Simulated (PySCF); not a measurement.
Gas-phase reaction: SnH2 + 4 F = SnHF3 + HF

Energies from PySCF (xtb for GFN2), thermal terms from the rigid-rotor harmonic-oscillator model, ideal gas at 1 bar. † marks an energy on the PBE0/def2-TZVP geometry and frequencies; other levels use their own. MP2 freezes the core. Open shells (unrestricted): F (multiplicity 2, electronic degeneracy 6); the rest are closed-shell singlets. GFN2 has no spin-polarisation term. Spin-orbit splitting is ignored; it lowers the true energy and changes the entropy of F. Sn: scalar-relativistic def2 core potential, no spin-orbit coupling. SnH2, SnHF3: computed as isolated molecules; such fragments, hydroxides, amides, oligomers or adducts are transient or little studied in the gas. MP2 isn't extrapolated to the basis-set limit; its ΔH°(298 K) is -1581.2 kJ in def2-SVP and -1681.8 kJ in def2-TZVPP. The harmonic model lacks anharmonicity and excited electronic states, which grow with temperature; levels with a mode under 35 cm⁻¹ are left out.

ΔH° and ΔS° at 298 K: BLYP/def2-TZVP† -1592 kJ, -385 J/K; GFN2-xTB -1255 kJ, -362 J/K; MP2/def2-TZVPP† -1682 kJ, -385 J/K.

### Question
With the heat capacities included, give log10 K (1 bar) at 800, 1000, 1200, 1800, 2000 K from BLYP/def2-TZVP†, GFN2-xTB, MP2/def2-TZVPP†.

### Answer
```csv
T (K),BLYP/def2-TZVP†,GFN2-xTB,MP2/def2-TZVPP†
800,83.7,63.0,89.5
1000,62.9,46.6,67.5
1200,49.0,35.7,52.9
1800,25.8,17.5,28.4
2000,21.2,13.8,23.5
```
